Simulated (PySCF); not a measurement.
Gas-phase reaction: 2 HSiNH2 + O2 + trisilylamine → 2 SiO + 3 H3SiNH2

Computed with PySCF and rigid-rotor harmonic-oscillator thermochemistry at 1 bar. † marks an energy on the PBE0/def2-TZVP geometry and frequencies; other levels use their own. CCSD(T) freezes the core. 6-31G* has spherical d functions here. Open shells (unrestricted): O2 (multiplicity 3); the rest are closed-shell singlets. HSiNH2, H3SiNH2: computed as isolated molecules; such fragments, hydroxides, amides, oligomers or adducts are transient or little studied in the gas. CCSD(T) isn't extrapolated to the basis-set limit. The harmonic model lacks anharmonicity and excited electronic states, which grow with temperature; levels with a mode under 35 cm⁻¹ are left out. Internal rotation in HSiNH2, trisilylamine, H3SiNH2 is treated as a harmonic vibration of one conformer, which makes the entropy rough. Warning, large T1 diagnostic: SiO (CCSD(T)/def2-SVP†).

ΔH° and ΔS° at 298 K: CCSD(T)/def2-SVP† -397 kJ, 154 J/K; HF/6-31G* -323 kJ, 162 J/K; HF/def2-TZVP† -360 kJ, 154 J/K.

Problem. With the heat capacities included, give log10 K (1 bar) at 600, 800, 1000, 1400, 1600 K from CCSD(T)/def2-SVP†, HF/6-31G*, HF/def2-TZVP†.

Solution. 
```tsv
T (K)	CCSD(T)/def2-SVP†	HF/6-31G*	HF/def2-TZVP†
600	42.6	36.6	39.3
800	33.9	29.5	31.4
1000	28.6	25.2	26.6
1400	22.5	20.2	21.1
1600	20.5	18.6	19.3
```
